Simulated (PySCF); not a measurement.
Gas-phase reaction: 2 BCl2NH2 + NH = BCl3.NH3 + N2 + BH2Cl

Energies from PySCF, thermal terms from the rigid-rotor harmonic-oscillator model, ideal gas at 1 bar. † marks an energy on the PBE0/def2-TZVP geometry and frequencies; other levels use their own. CCSD(T) freezes the core. 6-31G* has spherical d functions here. Open shells (unrestricted): NH (multiplicity 3); the rest are closed-shell singlets. B3LYP is the form with VWN-RPA correlation. Adducts (BCl3.NH3) have no counterpoise correction, and HF, PBE, BLYP, B3LYP and PBE0 lack dispersion. BCl2NH2, BCl3.NH3, BH2Cl: computed as isolated molecules; such fragments, hydroxides, amides, oligomers or adducts are transient or little studied in the gas. CCSD(T) isn't extrapolated to the basis-set limit; its ΔH°(298 K) is -164.1 kJ in def2-SVP and -161.7 kJ in def2-TZVPP. The harmonic model lacks anharmonicity and excited electronic states, which grow with temperature; levels with a mode under 35 cm⁻¹ are left out. Internal rotation in BCl2NH2, BCl3.NH3 is treated as a harmonic vibration of one conformer, which makes the entropy rough.

```json
[
 {"level": "B3LYP/6-31G*", "ΔE electronic, kJ": "-153", "ΔH°(298 K), kJ": "-151", "ΔS°(298 K), J/K": "-13", "ΔG°(800 K), kJ": "-139"},
 {"level": "B3LYP/def2-TZVP†", "ΔE electronic, kJ": "-134", "ΔH°(298 K), kJ": "-134", "ΔS°(298 K), J/K": "-13", "ΔG°(800 K), kJ": "-122"},
 {"level": "CCSD(T)/def2-TZVPP†", "ΔE electronic, kJ": "-162", "ΔH°(298 K), kJ": "-162", "ΔS°(298 K), J/K": "-13", "ΔG°(800 K), kJ": "-150"},
 {"level": "HF/6-31G*", "ΔE electronic, kJ": "-36", "ΔH°(298 K), kJ": "-34", "ΔS°(298 K), J/K": "-13", "ΔG°(800 K), kJ": "-22"},
 {"level": "HF/def2-TZVP†", "ΔE electronic, kJ": "-23", "ΔH°(298 K), kJ": "-23", "ΔS°(298 K), J/K": "-13", "ΔG°(800 K), kJ": "-11"},
 {"level": "PBE/def2-TZVP†", "ΔE electronic, kJ": "-146", "ΔH°(298 K), kJ": "-146", "ΔS°(298 K), J/K": "-13", "ΔG°(800 K), kJ": "-134"},
 {"level": "PBE0/def2-SVP†", "ΔE electronic, kJ": "-118", "ΔH°(298 K), kJ": "-118", "ΔS°(298 K), J/K": "-13", "ΔG°(800 K), kJ": "-106"},
 {"level": "PBE0/def2-TZVP", "ΔE electronic, kJ": "-122", "ΔH°(298 K), kJ": "-122", "ΔS°(298 K), J/K": "-13", "ΔG°(800 K), kJ": "-110"}
]
```
ΔH° is lowest at CCSD(T)/def2-TZVPP† and highest at HF/def2-TZVP†. No reference value is set beside these.
